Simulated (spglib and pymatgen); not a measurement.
CrGe has the cubic space group P2₁3 (No. 198), Pearson symbol cP8. Lattice parameters: a = 4.768 Å, b = 4.768 Å, c = 4.768 Å, α = 90.00°, β = 90.00°, γ = 90.00°. Cr on 4a is coordinated by 4 Ge at 2.413–2.504 Å and 3 Ge at 2.662 Å and 6 Cr at 2.924 Å. Ge on 4a has 4 Cr at 2.413–2.504 Å and 3 Cr at 2.662 Å and 6 Ge at 2.948 Å. (Neighbours: up to the widest gap in distance over summed covalent radii, below 1.35, at either atom.)

**Question.** Compute the powder pattern for Mo Kα radiation (λ = 0.71073 Å).

**Answer.** Simulated powder pattern, Mo Kα, λ = 0.71073 Å (kinematic, ideal powder, no thermal factors, no anomalous dispersion; the 30 strongest lines at most, above 1 %, up to 2θ = 45°):

| 2θ (°) | I/Imax (%) | hkl |
|---|---|---|
| 12.10 | 2.1 | (110) |
| 14.84 | 16 | (111) |
| 17.15 | 9.2 | (200) |
| 19.19 | 100 | (210)+(201) |
| 21.04 | 56 | (211) |
| 25.84 | 7.4 | (221) |
| 27.27 | 3.4 | (301)+(310) |
| 28.63 | 11 | (311) |
| 31.18 | 5.9 | (302)+(320) |
| 32.39 | 37 | (312)+(321) |
| 34.69 | 8.7 | (400) |
| 35.80 | 6.5 | (410)+(322) |
| 36.87 | 2.8 | (411)+(330) |
| 37.92 | 10 | (331) |
| 38.94 | 1.7 | (420)+(402) |
| 39.95 | 13 | (421)+(412) |
| 40.93 | 2.4 | (332) |
| 42.84 | 1.6 | (422) |
| 43.76 | 1.3 | (403)+(430) |
| 44.68 | 4.6 | (431)+(413) |

Coordinates from mp-20861 of the Materials Project (computed, not measured). By spglib and pymatgen, symprec 0.01 Å.
